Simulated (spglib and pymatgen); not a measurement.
Rb₂LuAgCl₆: a form to analyse

Space group Fm-3m (No. 225); a = b = c = 10.6655 Å, α = β = γ = 90.00°

```tsv
atom	site	symmetry	x	y	z
Rb	8c	-43m	0.2500	0.2500	0.2500
Lu	4a	m-3m	0.0000	0.0000	0.0000
Ag	4b	m-3m	0.5000	0.5000	0.5000
Cl	24e	4m.m	0.0000	0.0000	0.2419
```

Problem. List the strongest reflections for neutron radiation (λ = 1.5401 Å).

Solution. Simulated powder pattern, neutron, λ = 1.5401 Å (kinematic, ideal powder, no thermal factors, coherent scattering alone; the 30 strongest lines at most, above 1 %, up to 2θ = 90°):

```tsv
2θ (°)	d (Å)	I/Imax (%)	hkl
14.37	6.158	1.6	(111)
16.61	5.333	17	(200)
23.57	3.771	3.7	(220)
28.97	3.079	81	(222)
33.57	2.666	96	(400)
37.68	2.385	14	(420)
41.43	2.177	2.3	(422)
44.07	2.053	2.7	(511)+(333)
48.21	1.885	100	(440)
51.34	1.778	10	(442)+(600)
54.34	1.686	1.9	(620)
57.23	1.608	71	(622)
60.03	1.539	46	(444)
62.08	1.493	2.9	(551)+(711)
62.75	1.479	6.4	(640)
65.41	1.425	2.7	(642)
67.36	1.389	2.9	(731)+(553)
70.56	1.333	27	(800)
72.45	1.303	1.9	(733)
73.08	1.293	9.2	(644)+(820)
75.56	1.257	1.4	(660)+(822)
77.40	1.232	1.2	(555)+(751)
78.02	1.223	45	(662)
80.45	1.192	93	(840)
82.26	1.171	2.1	(911)+(753)
82.86	1.164	7.0	(842)
85.27	1.137	1.2	(664)
87.06	1.118	1.5	(931)
```

Structure: Materials Project mp-1111632, relaxed with DFT. Worked out with spglib and pymatgen to 0.01 Å.
